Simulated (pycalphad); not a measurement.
An equivalent pycalphad script:

```python
from pycalphad import Database, equilibrium, calculate, variables as v
import numpy as np
db = Database('COST507.tdb')
comps = ['MO', 'TI', 'VA']
phases = ['BCC_A2', 'HCP_A3', 'LIQUID']
eq = equilibrium(db, comps, phases, {v.X('TI'): 0.6187, v.T: np.arange(3100, 499, -75), v.P: 101325, v.N: 1}, output=['HM', 'SM'])
```

CALPHAD calculation (pycalphad, COST 507 light-alloy database (1999)), 1 atm. These are 1990s assessments: newer ones move some temperatures and phases. Amounts are mole fractions of atoms. Diffusion is slow at the low end, where real alloys seldom reach equilibrium.

Results at three of the temperatures:

```
T = 2875.00 K, P = 101325 Pa, N = 1 mol of atoms
G = -226388 J/mol, H = 116003 J/mol, S = 119.09 J/(mol K)  (SER reference)
chemical potentials (J/mol): Mo -215946, Ti -232822
phase             fraction      x(Mo)      x(Ti)
LIQUID              1.0000     0.3813     0.6187
```

```
T = 2800.00 K, P = 101325 Pa, N = 1 mol of atoms
G = -217500 J/mol, H = 112645 J/mol, S = 117.91 J/(mol K)  (SER reference)
chemical potentials (J/mol): Mo -207155, Ti -223875
phase             fraction      x(Mo)      x(Ti)
LIQUID              1.0000     0.3813     0.6187
```

```
T = 1300.00 K, P = 101325 Pa, N = 1 mol of atoms
G = -70788 J/mol, H = 32290 J/mol, S = 79.29 J/(mol K)  (SER reference)
chemical potentials (J/mol): Mo -70852, Ti -70748
phase             fraction      x(Mo)      x(Ti)
BCC_A2              1.0000     0.3813     0.6187
```

Changes of the phase set, refined by bisection:

```json
[
 {"T (°C)": "2069.6", "phases above": "liquid", "phases below": "bcc + liquid"},
 {"T (°C)": "1938.0", "phases above": "bcc + liquid", "phases below": "bcc"},
 {"T (°C)": "429.5", "phases above": "bcc", "phases below": "bcc + hcp"}
]
```

BCC_A2 is bcc.
